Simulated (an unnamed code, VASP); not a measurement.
## Hf2NCl2 (Hf2NCl2 MXene bilayer, AA): VASP beside the unnamed code

One calculation is typed for both programs; each brings its own data sets. How far apart do they land? The structure shown is the start of the unnamed-code relaxation below; VASP solves that cell, so the two are compared at the walk's first step.

Calculated with the unnamed code; plane waves, with VASP 6.6.1 beside it; LDA.

## (1) The starting structure

The cell holds 10 atoms: 4 Cl, 4 Hf and 2 N. Its edges and angles: a = 3.217 Å, b = 3.218 Å, c = 61.826 Å, α = 90.0°, β = 90.0°, γ = 120.0°. Vacuum lies along c.

## (2) the unnamed code: relaxation, LDA

The unnamed code runs on its default PAW (the set named soft_2) files.

The two programs are compared at the cell with which this relaxation starts, whose forces are those of its first step.

File input.yaml:

```yaml
crystal:
  lattice:
    - [3.2175, 0.0, 0.0]
    - [-1.60875, 2.7864367367, 0.0]
    - [0.0, 0.0, 61.8260622582]
  atoms:
    - { symbol: Cl, position: [0.3333333333, 0.6666666667, 0.3752462821] }
    - { symbol: Hf, position: [0.6666666667, 0.3333333333, 0.4045539191], spin: 1.0 }
    - { symbol: "N", position: [0.0, 0.0, 0.4250879743] }
    - { symbol: Hf, position: [0.3333333333, 0.6666666667, 0.4456220295], spin: 1.0 }
    - { symbol: Cl, position: [0.6666666667, 0.3333333333, 0.4749296665] }
    - { symbol: Cl, position: [0.3333333333, 0.6666666667, 0.5250703335] }
    - { symbol: Hf, position: [0.6666666667, 0.3333333333, 0.5543779705], spin: 1.0 }
    - { symbol: "N", position: [0.0, 0.0, 0.5749120257] }
    - { symbol: Hf, position: [0.3333333333, 0.6666666667, 0.5954460809], spin: 1.0 }
    - { symbol: Cl, position: [0.6666666667, 0.3333333333, 0.6247537179] }
  periodic: [true, true, false]
magnetization:
  spin_polarized: true
kpoints:
  mp_grid: { grid: [12, 12, 1] }
hamiltonian:
  xc: lda
scf:
  occupations: { method: fermi_dirac, width: 0.05 }
  convergence: { dr2_threshold: 1.0e-09 }
relax:
  f_tol: 0.004
  max_steps: 90
  cell: {}
output:
  write_potential: true
  write_density: true
  volumetric_format: npy
```

Launch:

```sh
$ dft run input.yaml --threads 4 --pin off --max-ram 12288MiB --backend cpu --events-out ev --progress --plain --runs-dir out
```

Numbers of over 12 decimals in the logs are rounded to 6 here.

Output:

```text
Warning: relax.cell: scf.convergence.dr2_threshold = 1e-9 eV is looser than the 1.54682715564e-10 eV advised for a relaxation that steers and ends on the stress (1e-10 eV for each atom of the cell: 10, times the square of relax.cell.stress_2d_tol = 0.05 N/m over 25.4 Å (the atoms' height at the walk's start and 5 Å past either face), 1.966e-2 GPa, over a crystal's default 0.05). What an SCF threshold leaves in a stress goes as its square root, and in the free energy as the threshold itself, and one threshold admits the most on a small cell: [figures from the program's tests cut] Set scf.convergence.dr2_threshold to 1.54682715564e-10 eV or tighter. [rest of the remark cut]
Engine: dft, x86_64-unknown-linux-gnu
Pseudopotentials: kind: paw
Pseudopotential: Cl, paw, valence charge 7, recommended cutoff 420 eV (normal), Cl.paw
Pseudopotential: Hf, paw, valence charge 26, recommended cutoff 420 eV (normal), Hf.paw
Pseudopotential: N, paw, valence charge 5, recommended cutoff 420 eV (normal), N.paw
Functional definition: SPW92
  exchange = slater_x
  correlation = pw_c
Crystal: 10 atoms, lattice volume = 554.293 Å³
Basis set: ecut = 420 eV, 11043 PW (Γ)
Bands: 88, of which v1, the nominal top of the filled ones, is band 71 counted from 1 (70 counted from 0)
Symmetry: 12 space group operations
Space group: P-3m1 (ITA 164), of the structure as read, at distance tolerance 8.2e-5 Å
Magnetic group: BNS 164.85 (UNI 1315), of the structure as read, at distance tolerance 8.2e-5 Å
k-points: 19 of 144
Non-local potential: Cl, projectors of the file, l = 0: 2, l = 1: 2, l = 2: 2
Non-local potential: Hf, projectors of the file, l = 0: 3, l = 1: 2, l = 2: 2, l = 3: 3
Non-local potential: N, projectors of the file, l = 0: 2, l = 1: 2, l = 2: 1
PAW form: soft (Blöchl's): semilocal exchange-correlation on the pseudo side does not see the compensation charge
PAW frozen core: Cl, regenerated for the run's functional, and the local potential with it (the file was generated under x = pbe(κ = 0.804, μ = 0.219515), c = pbe(β = 0.066725))
PAW frozen core: Hf, regenerated for the run's functional, and the local potential with it (the file was generated under x = pbe(κ = 0.804, μ = 0.219515), c = pbe(β = 0.066725))
PAW frozen core: N, regenerated for the run's functional, and the local potential with it (the file was generated under x = pbe(κ = 0.804, μ = 0.219515), c = pbe(β = 0.066725))
PAW one-centre angular grid: Cl, 110 points (default); XC on 64 Gauss nodes
PAW one-centre angular grid: Hf, 590 points (default); XC on 64 Gauss nodes
PAW one-centre angular grid: N, 110 points (default); XC on 64 Gauss nodes
Initial density: superposition of atomic densities (neutral atoms: chi_scale 0, normalization atom)
Starting moments: Σ|m| = 4 μB on 4 of 10 sites
Initial wavefunctions: pseudopotential atomic-orbital guess
Functional: x = slater, c = lda
SCF iter   1: F=—  HF=-66853.370646 eV  |F-HF|=—  |Δ(HF+E_count)|=         —  Δρ=2.54e-2 (↑2.54e-2 ↓2.41e-2)  dr2=2.75e1  dr2_m=2.54e-1  M=1.191 μB ∫|m|=1.383 μB  β_m=0.30  ethr=3.10e-3  ⟨swp⟩=11.2  Hψ=20021  notcnv=0  defer=77
Mixer restart at iter 1: flushing history
preconditioner: auto → LDOS  [metal: Δε(μ)=0.008 eV  Ē_g=17.218 eV  σ=0.050 eV  W_gap=0.04  n_scr=42 (ndim 8)  ℏωp=18.3 eV  f_vac=0.700  D(μ)=5.12/eV (n_scr^D=24)]
spin=Collinear: LDOS preconditioning applied to the charge; magnetization (m = ρ↑ − ρ↓) channel mixes plain (no charge-response kernel on spin).
SCF iter   2: F=—  HF=-66851.069048 eV  |F-HF|=—  |Δ(HF+E_count)|=    2.30e0  Δρ=1.90e-2 (↑1.90e-2 ↓1.81e-2)  dr2=1.55e1  dr2_m=1.70e-1  M=0.808 μB ∫|m|=1.026 μB  β_m=0.65  ethr=3.10e-3  ⟨swp⟩=3.1  Hψ=5134  notcnv=0  defer=304
SCF iter   3: F=—  HF=-66848.420329 eV  |F-HF|=—  |Δ(HF+E_count)|=    2.65e0  Δρ=3.77e-3 (↑3.33e-3 ↓3.77e-3)  dr2=2.28e-1  dr2_m=3.75e-3  M=0.098 μB ∫|m|=0.186 μB  β_m=0.64  ethr=3.10e-3  ⟨swp⟩=4.4  Hψ=7996  notcnv=0  defer=304
SCF iter   4: F=—  HF=-66848.417729 eV  |F-HF|=—  |Δ(HF+E_count)|=         —  Δρ=1.48e-3 (↑1.48e-3 ↓1.11e-3)  dr2=3.08e-2  dr2_m=1.95e-3  M=0.026 μB ∫|m|=0.072 μB  β_m=0.64  ethr=1.61e-4  ⟨swp⟩=4.9  Hψ=9103  notcnv=0  defer=260
SCF iter   5: F=—  HF=-66848.416263 eV  |F-HF|=—  |Δ(HF+E_count)|=   1.47e-3  Δρ=5.42e-4 (↑5.42e-4 ↓4.41e-4)  dr2=3.84e-3  dr2_m=3.46e-4  M=0.010 μB ∫|m|=0.032 μB  β_m=0.73  ethr=2.17e-5  ⟨swp⟩=3.6  Hψ=8001  notcnv=0  defer=260
[...]
SCF converged after 5 iterations
Magnetization: -0.0000 μB (71.0000 up, 71.0000 down)
Absolute magnetization: 0.0000 μB (∫|ρ↑−ρ↓|, with the PAW one-centre terms)
Spin contamination: 0.0000 ħ² per cell (⟨S²⟩ above its minimum at these occupations)
Per-site moments (μB) at R_I (Å): [(5.14991046570268e-10, 1.065929), (-6.063742686336697e-8, 0.912219), (1.073827653717163e-7, 0.912219), (-5.995869964696612e-8, 0.912378), (9.382042003346198e-10, 1.066003), (9.382043044424416e-10, 1.066003), (-5.995869976039907e-8, 0.912378), (1.073827654025566e-7, 0.912219), (-6.063742690593546e-8, 0.912219), (5.149910454497414e-10, 1.065929)]
Free energy (F): -66848.969552 eV
Harris-Foulkes:  -66848.969552 eV  (|F-HF|=5.12e-8)
Internal energy: -66848.942246 eV  (E = F + TS)
E sigma→0 (E₀):  -66848.955899 eV
Entropy (-TS):   -0.027306 eV (-2.731 meV/atom)
Fermi energy:    -3.593878 eV
--- Per-component energies (eV) ---
  E_band       = -2925.273356
  E_kinetic    = 2624.251263
  E_local      = -1968433.847263  (includes V_loc(G=0)·N_el)
  E_nonlocal   = -4715.356770
  E_hartree    = 981842.809113
  E_xc         = -1740.805238
  E_vxc        = -1715.271103  (∫ρ·V_xc dr)
  E_paw        = -29479.414196  (= ΣΔE_a)
  E_vpaw       = 5629.329896  (= ΣTr[D̂ρ^β])
  E_aug_tail   = 0.000572  (compensation charges beyond the density's cutoff)
  E_ewald      = 953042.669248
  E_core_change = 10.751025  (= ΣΔE_core)
  E_smearing   = -0.027306  (= −TS)
  E_closure    = -0.000000  (closes the sum)
  Σ components = -66848.969552   (vs F -66848.969552, Δ=0.00e0)
--- Forces (eV/Å), atoms counted from 1 ---
  atom   1  Cl     0.00000000    -0.00000000    -0.00026587
  atom   2  Hf     0.00000000     0.00000000     0.00029134
  atom   3  N      0.00000000    -0.00000000     0.00006016
  atom   4  Hf     0.00000000    -0.00000000    -0.00033817
  atom   5  Cl    -0.00000000     0.00000000     0.00031326
  atom   6  Cl     0.00000000    -0.00000000    -0.00031326
  atom   7  Hf    -0.00000000     0.00000000     0.00033817
  atom   8  N      0.00000000     0.00000000    -0.00006016
  atom   9  Hf     0.00000000    -0.00000000    -0.00029134
  atom  10  Cl     0.00000000     0.00000000     0.00026587
  max |Σ_I F_I| component: 1.85e-17 eV/Å
--- 2D stress c σ (N/m, compression-positive) ---
        0.003680       0.000000      -0.000000
       -0.000000       0.003680      -0.000000
       -0.000000      -0.000000       0.000000
  P = ½ c Tr σ = 0.0037 N/m
--- Band table (eV; the first three rows and the last of 38) ---
  k-point 0 ↑: bands = [... 67 lower, -7.7478, -4.3473, -4.3473, -4.3432, -4.3432, -3.1370, -3.1312, -2.8187, ... 13 higher]
  k-point 1 ↑: bands = [... 67 lower, -7.8615, -4.6297, -4.6237, -4.1736, -4.1672, -3.1291, -3.1067, -2.4949, ... 13 higher]
  k-point 2 ↑: bands = [... 67 lower, -8.1041, -5.2217, -5.1836, -3.7062, -3.6967, -3.1762, -3.1074, -2.3200, ... 13 higher]
  k-point 18 ↓: bands = [... 67 lower, -9.0759, -3.7732, -3.7732, -3.7603, -3.7603, -3.6973, -3.5432, -1.2908, ... 13 higher]
  the weakly bound empty levels are not read free of the cell's end (no_gap_told)
--- Relaxed structure (10 steps of the walk, 10 accepted, 2 SCFs on fresh bases) ---
  F+E_penalty+E_count = -66848.96955241 eV   max|allowed force component| = 3.382e-4 eV/Å   (the final SCF, on the basis selected at the relaxed cell)
  cell:  # Å, volume = 591.6472 Å³
    - [3.324148, 0, 0]
    - [-1.662074, 2.878796, 0]
    - [0, 0, 61.8260622582]
  atoms:
    - { symbol: Cl, position: [0.333333, 0.666667, 0.384487] }
    - { symbol: Hf, position: [0.666667, 0.333333, 0.412474] }
    - { symbol: N, position: [2.1173388647746343e-18, 4.2346777295492694e-18, 0.430245] }
    - { symbol: Hf, position: [0.333333, 0.666667, 0.448029] }
    - { symbol: Cl, position: [0.666667, 0.333333, 0.476020] }
    - { symbol: Cl, position: [0.333333, 0.666667, 0.523980] }
    - { symbol: Hf, position: [0.666667, 0.333333, 0.551971] }
    - { symbol: N, position: [-2.117338864774635e-18, -4.2346777295492694e-18, 0.569755] }
    - { symbol: Hf, position: [0.333333, 0.666667, 0.587526] }
    - { symbol: Cl, position: [0.666667, 0.333333, 0.615513] }
```

Run time: 6.6 min. Hardware: 4 threads of Intel Xeon Platinum 8488C (Sapphire Rapids), shared host; peak memory 2.4 GiB.

(Part 1 of 2 ends here.)

[Lines on the potential files, build, host, timing and source positions are cut from VASP's logs without a mark.]

[Logs are printed without paths, hosts, clocks, repeated set-up lines and the standing remarks that a program may print on its own settings, such as how far it seeks lower states.]

[Hosts, paths, dates, database ids (printed as entryN), source tags and the programs' standing remarks are cut or masked in the printed files.]

[VASP runs that did not converge can be left out without a line of their own.]
